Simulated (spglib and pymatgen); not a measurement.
Simulated powder pattern, Cu Kα, λ = 1.54184 Å (kinematic, ideal powder, no thermal factors, no anomalous dispersion; the 14 strongest lines at most, above 1 %, up to 2θ = 90°):

| 2θ (°) | I/Imax (%) |
|---|---|
| 33.48 | 13 |
| 35.85 | 71 |
| 40.32 | 44 |
| 43.32 | 100 |
| 44.49 | 23 |
| 46.31 | 72 |
| 50.08 | 56 |
| 55.83 | 11 |
| 67.63 | 14 |
| 70.34 | 9.0 |
| 71.77 | 18 |
| 72.68 | 17 |
| 74.88 | 10 |
| 79.09 | 27 |

Which structure gives this pattern?
A. V5SiB2, I4/mcm (No. 140), a = b = 5.7602 Å, c = 10.7065 Å, α = β = γ = 90.00°
B. HfVSi, P4/nmm, origin choice 1 (No. 129), a = b = 3.6475 Å, c = 7.1390 Å, α = β = γ = 90.00°
C. V3Si2Mo3, R32, hexagonal axes (No. 155), a = b = 6.7618 Å, c = 8.2780 Å, α = β = 90.00°, γ = 120.00°
D. Si2Ni6B, P-62m (No. 189), a = b = 6.0719 Å, c = 2.8154 Å, α = β = 90.00°, γ = 120.00°

A, V5SiB2, I4/mcm (No. 140), a = b = 5.7602 Å, c = 10.7065 Å, α = β = γ = 90.00°

Other candidates: Si2Ni6B, DFT-relaxed, Materials Project mp-4720; HfVSi, DFT-relaxed, Materials Project mp-1018720; V3Si2Mo3, DFT-relaxed, Materials Project mp-1216468.

The structure is the DFT-relaxed one (GGA, GGA+U or r2SCAN) of Materials Project entry mp-10126. By spglib and pymatgen, symprec 0.01 Å.
